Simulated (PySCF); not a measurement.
Gas-phase reaction: 4 GeH4 + 2 SiH = 2 H3SiGeH3 + Ge2H6

Energies from PySCF, thermal terms from the rigid-rotor harmonic-oscillator model, ideal gas at 1 bar. † marks an energy on the PBE0/def2-TZVP geometry and frequencies. CCSD(T) freezes the core. Open shells (unrestricted): SiH (multiplicity 2, electronic degeneracy 4); the rest are closed-shell singlets. Spin-orbit splitting is ignored; it lowers the true energy and changes the entropy of SiH. Ge: all electrons, no relativistic terms. CCSD(T) isn't extrapolated to the basis-set limit; its ΔH°(298 K) is -632.3 kJ in def2-SVP and -680.9 kJ in def2-TZVPP. The harmonic model lacks anharmonicity and excited electronic states, which grow with temperature; levels with a mode under 35 cm⁻¹ are left out. Internal rotation in H3SiGeH3, Ge2H6 is treated as a harmonic vibration of one conformer, which makes the entropy rough. Warning, large T1 diagnostic: SiH (CCSD(T)/def2-TZVPP†).

ΔH° and ΔS° at 298 K: BLYP/def2-TZVP† -632 kJ, -381 J/K; CCSD(T)/def2-TZVPP† -681 kJ, -381 J/K; HF/def2-TZVP† -554 kJ, -381 J/K.

Question: With the heat capacities included, give log10 K (1 bar) at 600, 800, 1000, 1400, 1800 K from BLYP/def2-TZVP†, CCSD(T)/def2-TZVPP†, HF/def2-TZVP†.

Answer: 
```tsv
T (K)	BLYP/def2-TZVP†	CCSD(T)/def2-TZVPP†	HF/def2-TZVP†
600	35.4	39.6	28.6
800	21.9	25.0	16.7
1000	13.8	16.4	9.7
1400	4.8	6.7	1.9
1800	0.0	1.4	-2.3
```
